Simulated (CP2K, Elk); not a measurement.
A CP2K input for a self-consistent single point of CdS (P1, 2 atoms in the cell) (DFT PBE, GPW, DZVP-MOLOPT-SR-GTH basis, GTH-PBE potentials (GTH_POTENTIALS)):

```
&GLOBAL
  PROJECT run
  RUN_TYPE ENERGY_FORCE
  PRINT_LEVEL LOW
&END GLOBAL
&FORCE_EVAL
  METHOD Quickstep
  STRESS_TENSOR ANALYTICAL
  &DFT
    BASIS_SET_FILE_NAME BASIS_MOLOPT
    POTENTIAL_FILE_NAME GTH_POTENTIALS
    &QS
      METHOD GPW
      EPS_DEFAULT 1E-10
    &END QS
    &MGRID
      CUTOFF 500
      REL_CUTOFF 60
      NGRIDS 5
    &END MGRID
    &SCF
      SCF_GUESS ATOMIC
      EPS_SCF 1E-6
      MAX_SCF 100
      ADDED_MOS 4
      &DIAGONALIZATION
        ALGORITHM STANDARD
      &END DIAGONALIZATION
      &MIXING
        METHOD BROYDEN_MIXING
        ALPHA 0.2
        NBUFFER 8
      &END MIXING
      &SMEAR ON
        METHOD FERMI_DIRAC
        ELECTRONIC_TEMPERATURE [K] 580.23
      &END SMEAR
    &END SCF
    &KPOINTS
      SCHEME MONKHORST-PACK 7 7 7
    &END KPOINTS
    &XC
      &XC_FUNCTIONAL PBE
      &END XC_FUNCTIONAL
    &END XC
    &PRINT
      &MO
        EIGENVALUES T
        OCCUPATION_NUMBERS T
        NDIGITS 8
        FILENAME mo
        &EACH
          QS_SCF 0
        &END EACH
        ADD_LAST NUMERIC
      &END MO
      &MULLIKEN OFF
      &END MULLIKEN
    &END PRINT
  &END DFT
  &SUBSYS
    &CELL
      A 4.16196700 0.00000000 0.00000000
      B 2.08098300 3.60436900 0.00000000
      C 2.08098300 1.20145600 3.39823200
      PERIODIC XYZ
    &END CELL
    &COORD
      Cd      -0.02228941     0.00629924    -0.00706832
      S        2.10327266     1.19515701     0.85662632
    &END COORD
    &KIND Cd
      BASIS_SET DZVP-MOLOPT-SR-GTH
      POTENTIAL GTH-PBE-q12
    &END KIND
    &KIND S
      BASIS_SET DZVP-MOLOPT-SR-GTH
      POTENTIAL GTH-PBE-q6
    &END KIND
  &END SUBSYS
  &PRINT
    &FORCES ON
    &END FORCES
    &STRESS_TENSOR ON
    &END STRESS_TENSOR
  &END PRINT
&END FORCE_EVAL
```

### Question
Write the same calculation as an input for Elk.

### Answer
This is the input that was run; spellings and numerical settings could be chosen otherwise.

```
tasks
  0

xctype
  20

swidth
  0.00183747

maxscl
  100

avec
    0.0000000000    5.5613789471    5.5613789471
    5.5613789471    0.0000000000    5.5613789471
    5.5613789471    5.5613789471    0.0000000000

sppath
  './'

atoms
  2
  'Cd.in'
  1
  -0.0055360000  0.0024410000  -0.0020800000    0.0 0.0 0.0
  'S.in'
  1
  0.2555360000  0.2475590000  0.2520800000    0.0 0.0 0.0

ngridk
  7 7 7
```

Basis settings and potentials, where a program has them, do not carry over. This input uses DFT, PBE, all-electron FP-LAPW, Elk's shipped species files, default APW+lo basis.

The starting cell comes from a database of computed structures (which also holds hypothetical and non-ambient phases and stackings), without a prior relaxation at this level. Its atoms were displaced at random from the sites of space group no. 216.
